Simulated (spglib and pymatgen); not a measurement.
Total pair distribution g(r) of the ideal crystal, all pairs weighted alike, broadened by a Gaussian of σ = 0.08 Å:

```json
[
 {"r (Å)": "2.5", "g(r)": "0.00"},
 {"r (Å)": "2.6", "g(r)": "0.06"},
 {"r (Å)": "2.7", "g(r)": "0.74"},
 {"r (Å)": "2.8", "g(r)": "2.36"},
 {"r (Å)": "2.9", "g(r)": "2.37"},
 {"r (Å)": "3.0", "g(r)": "2.12"},
 {"r (Å)": "3.1", "g(r)": "3.56"},
 {"r (Å)": "3.2", "g(r)": "2.51"},
 {"r (Å)": "3.3", "g(r)": "1.84"},
 {"r (Å)": "3.4", "g(r)": "2.32"},
 {"r (Å)": "3.5", "g(r)": "1.72"},
 {"r (Å)": "3.6", "g(r)": "0.34"},
 {"r (Å)": "3.7", "g(r)": "0.04"},
 {"r (Å)": "3.8", "g(r)": "0.33"},
 {"r (Å)": "3.9", "g(r)": "0.80"},
 {"r (Å)": "4.0", "g(r)": "0.41"},
 {"r (Å)": "4.1", "g(r)": "0.25"},
 {"r (Å)": "4.2", "g(r)": "0.98"},
 {"r (Å)": "4.3", "g(r)": "1.28"},
 {"r (Å)": "4.4", "g(r)": "0.69"},
 {"r (Å)": "4.5", "g(r)": "0.17"},
 {"r (Å)": "4.6", "g(r)": "0.25"},
 {"r (Å)": "4.7", "g(r)": "0.86"},
 {"r (Å)": "4.8", "g(r)": "1.30"},
 {"r (Å)": "4.9", "g(r)": "0.92"},
 {"r (Å)": "5.0", "g(r)": "0.81"},
 {"r (Å)": "5.1", "g(r)": "1.14"},
 {"r (Å)": "5.2", "g(r)": "1.18"},
 {"r (Å)": "5.3", "g(r)": "1.23"},
 {"r (Å)": "5.4", "g(r)": "1.07"},
 {"r (Å)": "5.5", "g(r)": "0.90"},
 {"r (Å)": "5.6", "g(r)": "0.96"},
 {"r (Å)": "5.7", "g(r)": "1.31"},
 {"r (Å)": "5.8", "g(r)": "1.50"},
 {"r (Å)": "5.9", "g(r)": "1.23"},
 {"r (Å)": "6.0", "g(r)": "1.48"}
]
```

**Question.** To which candidate does the pair distribution belong?
A. LaSn2Rh, Cmcm (No. 63), a = 4.6563 Å, b = 17.2512 Å, c = 9.7049 Å, α = β = γ = 90.00°
B. LaSnRh, P-62m (No. 189), a = b = 7.5096 Å, c = 4.2470 Å, α = β = 90.00°, γ = 120.00°
C. DySnRh, P-62m (No. 189), a = b = 7.5687 Å, c = 3.7765 Å, α = β = 90.00°, γ = 120.00°
D. La(NiSn)2, I4/mmm (No. 139), a = b = 4.4512 Å, c = 10.3643 Å, α = β = γ = 90.00°

**Answer.** B, LaSnRh, P-62m (No. 189), a = b = 7.5096 Å, c = 4.2470 Å, α = β = 90.00°, γ = 120.00°

Other candidates: La(NiSn)2, DFT-relaxed, Materials Project mp-21080; DySnRh, DFT-relaxed, Materials Project mp-1079974; LaSn2Rh, DFT-relaxed, Materials Project mp-17370.

Coordinates from mp-12378 of the Materials Project (computed, not measured). By spglib and pymatgen, symprec 0.01 Å.
